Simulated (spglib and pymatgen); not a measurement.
**Mg$_{3}$Au$_{13}$ structure problem**

An unreduced description of a crystal follows.

```cif
data_Au13Mg3
_chemical_formula_sum 'Au13 Mg3'
_space_group_name_H-M_alt 'P 1'
_space_group_IT_number 1
_cell_length_a 17.18800
_cell_length_b 4.07808
_cell_length_c 4.07808
_cell_angle_alpha 90.000
_cell_angle_beta 90.000
_cell_angle_gamma 103.725
loop_
_space_group_symop_operation_xyz
  'x, y, z'
loop_
_atom_site_label
_atom_site_type_symbol
_atom_site_fract_x
_atom_site_fract_y
_atom_site_fract_z
_atom_site_occupancy
Au1 Au 0.41580 0.57601 0.76259 1
Au2 Au 0.67168 0.83189 0.76259 1
Au3 Au 0.54687 0.20708 0.76259 1
Au4 Au 0.91849 0.07870 0.76259 1
Au5 Au 0.67168 0.33189 0.26259 1
Au6 Au 0.16891 0.32912 0.76259 1
Au7 Au 0.79498 0.45519 0.76259 1
Au8 Au 0.29358 0.45379 0.26259 1
Au9 Au 0.91849 0.57870 0.26259 1
Au10 Au 0.54061 0.70082 0.26259 1
Au11 Au 0.41580 0.07601 0.26259 1
Au12 Au 0.16891 0.82912 0.26259 1
Au13 Au 0.04174 0.70195 0.76259 1
Mg1 Mg 0.79285 0.95306 0.26259 1
Mg2 Mg 0.04701 0.20722 0.26259 1
Mg3 Mg 0.29338 0.95359 0.76259 1
```

Problem. What is the symmetry of this crystal? Give space group, standard cell and sites.

Solution. Tetragonal, point group 4mm, Pearson symbol tP16; the primitive cell holds 16 atoms. Sites, in one of the equivalent choices of origin:

Space group P4mm (No. 99); a = 4.0781 Å, b = 4.0781 Å, c = 16.6972 Å, α = 90.00°, β = 90.00°, γ = 90.00°

```json
[
 {"atom": "Mg", "site": "1a", "symmetry": "4mm", "x": "0.0000", "y": "0.0000", "z": "0.8718"},
 {"atom": "Mg", "site": "1a", "symmetry": "4mm", "x": "0.0000", "y": "0.0000", "z": "0.1260"},
 {"atom": "Mg", "site": "1b", "symmetry": "4mm", "x": "0.5000", "y": "0.5000", "z": "0.6254"},
 {"atom": "Au", "site": "2c", "symmetry": "2mm.", "x": "0.0000", "y": "0.5000", "z": "0.0003"},
 {"atom": "Au", "site": "2c", "symmetry": "2mm.", "x": "0.0000", "y": "0.5000", "z": "0.5030"},
 {"atom": "Au", "site": "1b", "symmetry": "4mm", "x": "0.5000", "y": "0.5000", "z": "0.1238"},
 {"atom": "Au", "site": "1a", "symmetry": "4mm", "x": "0.0000", "y": "0.0000", "z": "0.6252"},
 {"atom": "Au", "site": "1a", "symmetry": "4mm", "x": "0.0000", "y": "0.0000", "z": "0.3782"},
 {"atom": "Au", "site": "1b", "symmetry": "4mm", "x": "0.5000", "y": "0.5000", "z": "0.8771"},
 {"atom": "Au", "site": "2c", "symmetry": "2mm.", "x": "0.0000", "y": "0.5000", "z": "0.2471"},
 {"atom": "Au", "site": "2c", "symmetry": "2mm.", "x": "0.0000", "y": "0.5000", "z": "0.7499"},
 {"atom": "Au", "site": "1b", "symmetry": "4mm", "x": "0.5000", "y": "0.5000", "z": "0.3719"}
]
```

Structure: Materials Project mp-1222172, relaxed with DFT. Worked out with spglib and pymatgen to 0.01 Å.
